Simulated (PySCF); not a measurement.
Gas-phase reaction: H2 + 3 GaF → 2 GaH + GaF3

Method: PySCF energies plus ideal-gas RRHO corrections (1 bar). † marks an energy on the PBE0/def2-TZVP geometry and frequencies; other levels use their own. MP2 freezes the core. All species are closed-shell singlets. Ga: all electrons, no relativistic terms. GaH: computed as isolated molecules; such fragments, hydroxides, amides, oligomers or adducts are transient or little studied in the gas. MP2 isn't extrapolated to the basis-set limit; its ΔH°(298 K) is 193.1 kJ in def2-SVP and 214.5 kJ in def2-TZVPP. The harmonic model lacks anharmonicity and excited electronic states, which grow with temperature; levels with a mode under 35 cm⁻¹ are left out.

ΔH° and ΔS° at 298 K: MP2/def2-TZVPP† 214 kJ, -122 J/K; PBE/def2-SVP 244 kJ, -120 J/K; PBE0/def2-QZVP† 233 kJ, -122 J/K; PBE0/def2-SVP† 218 kJ, -122 J/K; r2SCAN/def2-TZVP† 236 kJ, -122 J/K.

Task: With the heat capacities included, give log10 K (1 bar) at 500, 1000, 1400, 1800, 2000 K from MP2/def2-TZVPP†, PBE/def2-SVP, PBE0/def2-QZVP†, PBE0/def2-SVP†, r2SCAN/def2-TZVP†.

Result: 
```csv
T (K),MP2/def2-TZVPP†,PBE/def2-SVP,PBE0/def2-QZVP†,PBE0/def2-SVP†,r2SCAN/def2-TZVP†
500,-28.8,-31.8,-30.8,-29.1,-31.0
1000,-17.6,-19.0,-18.5,-17.7,-18.7
1400,-14.3,-15.3,-15.0,-14.4,-15.1
1800,-12.4,-13.2,-13.0,-12.5,-13.0
2000,-11.8,-12.4,-12.3,-11.9,-12.3
```
